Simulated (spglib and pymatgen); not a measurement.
Space group Fm-3m (No. 225); a = 11.8801 Å, b = 11.8801 Å, c = 11.8801 Å, α = 90.00°, β = 90.00°, γ = 90.00°

```tsv
atom	site	symmetry	x	y	z
Rb	8c	-43m	0.2500	0.2500	0.2500
Sc	4a	m-3m	0.0000	0.0000	0.0000
Ag	4b	m-3m	0.5000	0.5000	0.5000
I	24e	4m.m	0.0000	0.0000	0.2443
```

Task: Do the factor-group analysis of the Γ-point phonons.

Result: Point group m-3m, 10 atoms in the primitive cell, 30 modes. Γ = A1g + Eg + T1g + 2T2g + 5T1u + T2u. Acoustic: T1u. IR active: 4T1u. Raman active: A1g + Eg + 2T2g. Silent: T1g + T2u. (Labels as in phonopy's character tables, standard setting.)

Task: Which tensor components does the point group allow?

Result: 
```
Quantity                                                                               Result
------------------------  -------------------------------------------------------------------
Point group                                                                              m-3m
Centre of inversion                                                                       yes
Chiral (Sohncke) group                                                                     no
Spontaneous polarisation                                                            forbidden
Dielectric tensor                                       1 independent; non-zero ε11, ε22, ε33
Piezoelectric tensor                                                                 all zero
Elastic tensor            3 independent; non-zero C11, C12, C13, C22, C23, C33, C44, C55, C66
```

(Cartesian frame: a along x, b in the xy plane; Voigt indices.)

Structure: Materials Project mp-1111799, relaxed with DFT. (spglib and pymatgen; tolerance 0.01 Å.)
